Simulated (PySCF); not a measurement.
Gas-phase reaction: NH + 2 F2 ⇌ NF3 + HF

Computed with PySCF (xtb for GFN2) and rigid-rotor harmonic-oscillator thermochemistry at 1 bar. 'Table' is the NASA 1993 thermochemical table (part measured, part estimated). After a fit of one offset per element over all species, the range-separated, M06-2X, PBE0/def2-QZVP and CCSD(T)/def2-TZVPP enthalpies, where run, lie to one side of the table for NF3 (-20 kJ/mol): a fault of the table's entry, another state or a shared error of the levels is possible; this was not checked at source. † marks an energy on the PBE0/def2-TZVP geometry and frequencies; other levels use their own. MP2 freezes the core. Open shells (unrestricted): NH (multiplicity 3); the rest are closed-shell singlets. GFN2 has no spin-polarisation term. B3LYP is the form with VWN-RPA correlation. MP2 isn't extrapolated to the basis-set limit; its ΔH°(298 K) is -750.8 kJ in def2-SVP and -795.7 kJ in def2-TZVPP. The harmonic model lacks anharmonicity and excited electronic states, which grow with temperature; levels with a mode under 35 cm⁻¹ are left out. The table's entry may be an old estimate for NH (not checked at source).

```
level              ΔH°(298 K), kJ  minus table  ΔG°(1200 K), kJ
-----------------  --------------  -----------  ---------------
table                      -761.3            -           -577.6
B3LYP/def2-TZVP†           -750.0         11.3           -567.5
BLYP/def2-TZVP†            -740.4         20.9           -558.0
GFN2-xTB                   -866.7       -105.4           -684.8
M06-2X/def2-TZVP†          -790.5        -29.2           -608.0
MP2/def2-SVP†              -750.8         10.5           -568.3
MP2/def2-TZVPP†            -795.7        -34.4           -613.2
PBE/def2-SVP               -776.8        -15.5           -596.6
PBE/def2-TZVP†             -783.8        -22.5           -601.3
r2SCAN/def2-TZVP†          -772.9        -11.6           -590.4
```
